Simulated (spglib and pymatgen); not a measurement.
Space group P6₃mc (No. 186); a = b = 4.7777 Å, c = 7.5245 Å, α = β = 90.00°, γ = 120.00°

```json
[
 {"atom": "Tb", "site": "2a", "symmetry": "3m.", "x": "0.0000", "y": "0.0000", "z": "0.0031"},
 {"atom": "Ag", "site": "2b", "symmetry": "3m.", "x": "0.6667", "y": "0.3333", "z": "0.3202"},
 {"atom": "Pb", "site": "2b", "symmetry": "3m.", "x": "0.3333", "y": "0.6667", "z": "0.2219"}
]
```

**Question.** What layers does a cut along (100) meet, and what is the surface unit cell?

**Answer.** Surface mesh 4.778 Å × 7.525 Å, angle 90.0°, area 35.95 Å². The stacking repeats (up to a lateral shift) every 4.138 Å. Layers (atoms within 0.1 Å grouped), per mesh:

```json
[
 {"layer": "1", "height (Å)": "0.00", "atoms": "Tb2", "gap to next (Å)": "1.38"},
 {"layer": "2", "height (Å)": "1.38", "atoms": "Ag Pb", "gap to next (Å)": "1.38"},
 {"layer": "3", "height (Å)": "2.76", "atoms": "Pb Ag", "gap to next (Å)": "1.38"}
]
```

Structure: Materials Project mp-31447, relaxed with DFT. By spglib and pymatgen, symprec 0.01 Å.
